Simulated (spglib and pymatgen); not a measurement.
This cell was written in a non-standard basis with a shifted origin.

```xyz
20
Lattice="-0.3066 5.5111 0.0668 0.2949 5.4506 7.8179 5.7357 -5.2039 -0.4858" Properties=species:S:1:pos:R:3 pbc="T T T"
Na     1.4228     1.2032     1.5081
Na     1.3788     6.4073     5.4513
Na     4.3001     3.8084     5.2043
Na     4.2373    -1.4018     1.2694
O      1.9302     3.8929     5.3889
O      5.5177    -0.3280     3.4094
O      2.7357    -0.0457     3.0646
O      3.3639     2.7000     7.4993
O      5.4684     5.1572     6.7923
O      0.0660     7.6562     3.8948
O      4.0311     1.2475     5.2052
O      0.3233     7.6303     7.2109
O      4.5063     1.1590     1.2685
O      2.7732     5.4308     7.5665
O      0.8714     3.7176     1.5705
O      3.0197     2.7346     3.0643
Ta     1.4008     3.8052     3.4797
Ta     4.2687     1.2033     3.2368
Ta     4.2628     6.6841     7.1792
Ta     1.3950     9.2861     7.4221
```

Question: What is the symmetry of this crystal? Give space group, standard cell and sites.

Answer: Orthorhombic, point group mmm, Pearson symbol oP20; the primitive cell holds 20 atoms. Sites, in one of the equivalent choices of origin:

Space group Pnma (No. 62); a = 5.5200 Å, b = 7.7747 Å, c = 5.4539 Å, α = 90.00°, β = 90.00°, γ = 90.00°

```tsv
atom	site	symmetry	x	y	z
Na	4c	.m.	0.0248	0.2500	0.0049
Ta	4b	-1	0.0000	0.0000	0.5000
O	8d	1	0.2892	0.0361	0.2903
O	4c	.m.	0.0147	0.7500	0.4294
```

Structure: Materials Project mp-3858, relaxed with DFT. Analysis: spglib and pymatgen, 0.01 Å.
